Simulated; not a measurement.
A user runs the unnamed code on the (100) slab of TlBi (parent structure as set up here; 8 atoms in the cell) and asks whether the run is sound. The aim is a self-consistent single point with DFT, PBE, plane waves, default PAW files.

Cell that was meant: a = 4.8063 Å, b = 5.6778 Å, c = 22.4488 Å, α = 90.00°, β = 90.00°, γ = 90.00°.

Part of the input:

Input for the unnamed code:
```yaml
  xc: pbe
  pseudopotentials: { kind: paw }
scf:
  occupations: { method: fermi_dirac, width: 1.36 eV }
output:
  forces: true
  eigenvalues: true
```

Output, abridged:

```
   [... lines left out ...]
Symmetry: 4 space group operations
Space group: P21/m (ITA 11), of the structure as read, at distance tolerance 8.5e-5 Å
k-points: 9 of 20
Initial density: superposition of atomic densities (neutral atoms: chi_scale 0, normalization atom), corrected by the library's trained network
Initial wavefunctions: pseudopotential atomic-orbital guess
Eigensolver: davidson
Functional: x = pbe(κ = 0.804, μ = 0.2195149727645171), c = pbe(β = 0.06672455060314922)
SCF iter   1: F=—  HF=-95376.918525 eV  |F-HF|=—  |Δ(HF+E_count)|=         —  Δρ=2.82e-3  dr2=5.54e-1  ethr=1.77e-3  ⟨swp⟩=10.6  Hψ=10608  notcnv=0
all-band conjugate gradients solve this SCF's bands
preconditioner: auto → LDOS
SCF iter   2: F=—  HF=-95376.859229 eV  |F-HF|=—  |Δ(HF+E_count)|=   5.93e-2  Δρ=1.03e-3  dr2=4.25e-2  ethr=4.95e-4  ⟨swp⟩=1.0  Hψ=2133  notcnv=0
   [... lines left out ...]
SCF iter   5: F=—  HF=-95376.854798 eV  |F-HF|=—  |Δ(HF+E_count)|=   1.55e-4  Δρ=4.96e-5  dr2=2.75e-5  ethr=5.71e-7  ⟨swp⟩=2.0  Hψ=3135  notcnv=0
SCF iter   6: F=—  HF=-95376.854709 eV  |F-HF|=—  |Δ(HF+E_count)|=   8.88e-5  Δρ=9.72e-6  dr2=1.42e-6  ethr=2.46e-8  ⟨swp⟩=2.4  Hψ=3252  notcnv=0
SCF iter   7: F=-95376.854709 eV  HF=-95376.854709 eV  |F-HF|=7.84e-9  |Δ(HF+E_count)|=   2.42e-7  Δρ=3.26e-6  dr2=9.34e-8  ethr=8.93e-11  ⟨swp⟩=12.8  Hψ=12162  notcnv=0
SCF 1 converged in 7 iterations: F = -95376.854709 eV  dr2 = 9.34e-8
Free energy (F): -95376.854709 eV
Internal energy: -95344.669489 eV  (E = F + TS)
E sigma→0 (E₀):  -95360.762099 eV
Entropy (-TS):   -32.185220 eV (-4023.152 meV/atom)
Fermi energy:    1.141643 eV
--- Forces (eV/Å), atoms counted from 1 ---
  atom   1  Tl     0.00000000    -0.41081747    -0.44963361
  atom   2  Tl     0.00000000    -0.42410626     0.45029329
  atom   3  Tl     0.00000000     0.41081747     0.44963361
  atom   4  Tl     0.00000000     0.42410626    -0.45029329
  atom   5  Bi     0.00000000    -0.41340837     0.28444624
  atom   6  Bi     0.00000000    -0.41999307    -0.30301126
  atom   7  Bi     0.00000000     0.41340837    -0.28444624
  atom   8  Bi     0.00000000     0.41999307     0.30301126
--- Stress (GPa, compression-positive) ---
        1.532640       0.000000       0.000000
        0.000000       1.224153      -0.004797
        0.000000      -0.004797       1.291858
  P = ⅓ Tr σ = 1.3496 GPa (13.496 kbar)
  The stress holds the Pulay correction. Without it, at fixed plane waves, as pw.x and ABINIT print it: P = 1.3347 GPa
```

Problem. Is this run sound? If not, what is wrong?

Solution. The run is not sound. The fault is a smearing width that is far too large. A width of many tenths of an electronvolt moves electrons far across the Fermi level or the gap, and the free energy and its derivatives carry a large smearing term. To fix it, use a width small against the gap or band features. The run converged in 7 iterations without an error; against the sound input the free energy goes down by 2.31 eV/atom and the largest force goes from 0.320 to 0.619 eV/Å.

An input that runs soundly differs in these lines (not the only fix; some lines may just follow from the change or write a value another way):
```diff
-  occupations: { method: fermi_dirac, width: 1.36 eV }
+  occupations: { method: fermi_dirac, width: 0.1 eV }
```

With that input, the run converged in 8 iterations: free energy E − TS (on the zero of these files) -95358.3427 eV; Fermi level (on the code's own zero) 1.60 eV; pressure averaged over the cell with its vacuum -1.61 GPa; largest force (vector length) 0.320 eV/Å (DFT, PBE, plane waves, default PAW files).

On the sound input: the starting cell was generated: these elements placed on a structure prototype, without a prior relaxation; it need not be a known phase or ordering of this composition. The slab is cut from that crystal, and its faces are unrelaxed. Spin-orbit coupling is off.
